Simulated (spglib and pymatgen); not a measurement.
Space group P4/mbm (No. 127); a = 7.497 Å, b = 7.497 Å, c = 4.262 Å, α = 90.00°, β = 90.00°, γ = 90.00°

```csv
atom,site,symmetry,x,y,z
Sm,4h,m.2m,0.3201,0.1799,0.5000
In,2a,4/m..,0.0000,0.0000,0.0000
Ge,4g,m.2m,0.1177,0.3823,0.0000
```

What layers does a cut along (100) meet, and what is the surface unit cell?

Surface mesh 4.262 Å × 7.497 Å, angle 90.0°, area 31.95 Å². The stacking repeats (up to a lateral shift) every 7.497 Å. Layers (atoms within 0.1 Å grouped), per mesh:

```csv
layer,height (Å),atoms,gap to next (Å)
1,0.00,Sm,0.47
2,0.47,Ge,0.88
3,1.35,In,0.88
4,2.23,Ge,0.47
5,2.70,Sm,1.05
6,3.75,Sm,0.47
7,4.22,Ge,0.88
8,5.10,In,0.88
9,5.98,Ge,0.47
10,6.45,Sm,1.05
```

Coordinates from mp-21222 of the Materials Project (computed, not measured). Analysis: spglib and pymatgen, 0.01 Å.
